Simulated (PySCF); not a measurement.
Gas-phase reaction: 2 InH + C4H8 (cyclic) + 2 CH4 = 2 In(CH3)3

Computed with PySCF and rigid-rotor harmonic-oscillator thermochemistry at 1 bar. † marks an energy on the PBE0/def2-TZVP geometry and frequencies; other levels use their own. MP2 and CCSD(T) freeze the core. All species are closed-shell singlets. B3LYP is the form with VWN-RPA correlation. In: scalar-relativistic def2 core potential, no spin-orbit coupling. Methyl groups turn as free rotors in In(CH3)3. InH: computed as isolated molecules; such fragments, hydroxides, amides, oligomers or adducts are transient or little studied in the gas. MP2 isn't extrapolated to the basis-set limit; its ΔH°(298 K) is -109.6 kJ in def2-SVP and -172.6 kJ in def2-TZVPP. CCSD(T) isn't extrapolated to the basis-set limit. The harmonic model lacks anharmonicity and excited electronic states, which grow with temperature; levels with a mode under 35 cm⁻¹ are left out. Soft modes under 120 cm⁻¹ make the harmonic entropy rough for In(CH3)3.

```csv
level,"ΔE electronic, kJ","ΔH°(298 K), kJ","ΔS°(298 K), J/K","ΔG°(2500 K), kJ"
B3LYP/def2-TZVP†,-70,-67,-309,629
CCSD(T)/def2-SVP†,-65,-61,-309,634
M06-2X/def2-TZVP†,-144,-141,-309,555
MP2/def2-SVP†,-113,-110,-309,586
PBE/def2-TZVP†,-110,-107,-309,588
PBE0/def2-TZVP,-119,-115,-309,580
r2SCAN/def2-TZVP†,-147,-144,-309,551
ωB97X-V/def2-TZVP†,-144,-140,-309,555
```
ΔH° is lowest at r2SCAN/def2-TZVP† and highest at CCSD(T)/def2-SVP†. No reference value is set beside these.
